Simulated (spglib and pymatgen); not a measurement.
Total pair distribution g(r) of the ideal crystal, all pairs weighted alike, broadened by a Gaussian of σ = 0.08 Å:

(r (Å), g(r)): (2.3, 0.00); (2.4, 0.09); (2.5, 0.77); (2.6, 1.52); (2.7, 0.87); (2.8, 2.24); (2.9, 4.96); (3.0, 2.70); (3.1, 2.72); (3.2, 4.02); (3.3, 1.36); (3.4, 0.10); (3.5, 0.00); (3.6, 0.00); (3.7, 0.00); (3.8, 0.00); (3.9, 0.00); (4.0, 0.00); (4.1, 0.00); (4.2, 0.00); (4.3, 0.03); (4.4, 0.31); (4.5, 0.82); (4.6, 1.42); (4.7, 2.36); (4.8, 3.30); (4.9, 3.20); (5.0, 0.89); (5.1, 0.77); (5.2, 1.55); (5.3, 0.69); (5.4, 0.06); (5.5, 0.00); (5.6, 0.04); (5.7, 0.48); (5.8, 1.57); (5.9, 2.58); (6.0, 2.65)

Question: To which candidate does the pair distribution belong?
A. CePdPt4, P-6m2 (No. 187), a = b = 5.3739 Å, c = 4.4499 Å, α = β = 90.00°, γ = 120.00°
B. ZrNb2Pd9, I4/mmm (No. 139), a = b = 3.9709 Å, c = 24.3901 Å, α = β = γ = 90.00°
C. Nb6PdPt, Pm-3 (No. 200), a = b = c = 5.2007 Å, α = β = γ = 90.00°

Answer: C, Nb6PdPt, Pm-3 (No. 200), a = b = c = 5.2007 Å, α = β = γ = 90.00°

Other candidates: CePdPt4, DFT-relaxed, Materials Project mp-1226749; ZrNb2Pd9, DFT-relaxed, Materials Project mp-1215244.

The structure is the DFT-relaxed one (GGA, GGA+U or r2SCAN) of Materials Project entry mp-1220391. By spglib and pymatgen, symprec 0.01 Å.
